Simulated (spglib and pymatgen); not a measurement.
**Sm$_{2}$SeO$_{2}$ structure problem**

This cell was written in a non-standard basis with a shifted origin.

```yaml
crystal:
  lattice:
    - [6.45147, -3.99667, 2.48163]
    - [0.85503, -2.41628, -2.98971]
    - [7.51166, -2.51225, -1.00840]
  atoms:
    - { symbol: O, position: [0.00809, 0.35213, 0.56827] }
    - { symbol: O, position: [0.67475, 0.93648, 0.65059] }
    - { symbol: Se, position: [0.34142, 0.64431, 0.60943] }
    - { symbol: Sm, position: [0.00809, 0.68820, 0.23220] }
    - { symbol: Sm, position: [0.67475, 0.60041, 0.98666] }
```

Task: Find the space group, the conventional cell and the occupied Wyckoff positions.

Result: Trigonal, point group -3m, Pearson symbol hP5; the primitive cell holds 5 atoms. Sites, in one of the equivalent choices of origin:

Space group P-3m1 (No. 164); a = 3.938 Å, b = 3.938 Å, c = 6.946 Å, α = 90.00°, β = 90.00°, γ = 120.00°

```csv
atom,site,symmetry,x,y,z
Sm,2d,3m.,0.3333,0.6667,0.2894
Se,1a,-3m.,0.0000,0.0000,0.0000
O,2d,3m.,0.6667,0.3333,0.3745
```

Coordinates from mp-13972 of the Materials Project (computed, not measured). By spglib and pymatgen, symprec 0.01 Å.
